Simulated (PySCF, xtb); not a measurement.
Au(CNMe) (C2H3AuN), SMILES C[N+]#[C-]->[Au+], charge +1, multiplicity 1.

Harmonic wavenumbers (cm⁻¹) from GFN2-xTB run with xtb at its own minimum, in rising order: 148, 148, 324, 330, 330, 1048, 1048, 1080, 1356, 1364, 1364, 2381, 2995, 2995, 3003.

Question: What does PySCF with PBE-D3(BJ)/def2-SVP give at its own minimum? (An estimate is asked for; the answer gives what the named calculation found.)

Answer: 152, 152, 358, 377, 377, 1006, 1073, 1073, 1362, 1384, 1384, 2331, 2984, 3095, 3095. Paired by order, the mean absolute difference is 34 cm⁻¹ and the zero-point energies are 28.5 and 28.9 kcal/mol.
